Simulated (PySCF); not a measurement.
A run for PySCF: R-BP86/6-31G* on C6H4F2 (SMILES Fc1ccc(F)cc1).

```python
from pyscf import gto, scf, dft, mp
from pyscf.data.elements import chemcore

mol = gto.M(
    atom='''
    F     2.52476870   -0.99518118    0.01604436
    C     1.26836250   -0.49994783    0.00806038
    C     0.20228652   -1.38181289    0.01497376
    C    -1.09084516   -0.87210286    0.00675586
    C    -1.26836174    0.49994639   -0.00806080
    F    -2.52476659    0.99518715   -0.01604409
    C    -0.20228472    1.38181341   -0.01497400
    C     1.09084378    0.87210382   -0.00675618
    H     0.38610182   -2.44691608    0.02657763
    H    -1.95205971   -1.52529083    0.01171947
    H    -0.38610818    2.44691627   -0.02657733
    H     1.95206279    1.52528463   -0.01171909
    ''',
    basis='6-31g*',
    cart=True,
    charge=0, spin=0, verbose=3, max_memory=1800)
mf = dft.RKS(mol, xc='b88,p86')
mf.conv_tol = 1e-8
mf.max_cycle = 100
mf.kernel()
if not mf.converged:
    mf = mf.newton().run(mf.mo_coeff, mf.mo_occ)
```

Give the final energy of this run.

-430.7062 hartree.
